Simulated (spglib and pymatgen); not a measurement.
# Ba₃P₃I₂ in Pnma

```cif
data_Ba12I8P12
_chemical_formula_sum 'Ba12 P12 I8'
_space_group_name_H-M_alt 'Pnma'
_space_group_IT_number 62
_space_group_name_Hall '-P 2ac 2n'
_cell_length_a 17.53367
_cell_length_b 4.59194
_cell_length_c 14.29295
_cell_angle_alpha 90.000
_cell_angle_beta 90.000
_cell_angle_gamma 90.000
loop_
_atom_site_label
_atom_site_type_symbol
_atom_site_symmetry_multiplicity
_atom_site_Wyckoff_symbol
_atom_site_fract_x
_atom_site_fract_y
_atom_site_fract_z
_atom_site_occupancy
Ba1 Ba 4 c 0.14450 0.25000 0.04150 1
Ba2 Ba 4 c 0.15900 0.25000 0.71170 1
Ba3 Ba 4 c 0.12840 0.75000 0.38340 1
P1 P 4 c 0.28440 0.25000 0.37390 1
P2 P 4 c 0.21140 0.25000 0.25320 1
P3 P 4 c 0.22440 0.25000 0.50380 1
I1 I 4 c 0.47020 0.25000 0.11400 1
I2 I 4 c 0.00890 0.75000 0.13460 1
```

Question: Decompose the zone-centre vibrations into irreducible representations and say which are IR or Raman active.

Answer: Point group mmm, 32 atoms in the primitive cell, 96 modes. Γ = 16Ag + 8B1g + 16B2g + 8B3g + 8Au + 16B1u + 8B2u + 16B3u. Acoustic: B1u + B2u + B3u. IR active: 15B1u + 7B2u + 15B3u. Raman active: 16Ag + 8B1g + 16B2g + 8B3g. Silent: 8Au. (Labels as in phonopy's character tables, standard setting.)

Coordinates from mp-30220 of the Materials Project (computed, not measured). Analysis: spglib and pymatgen, 0.01 Å.
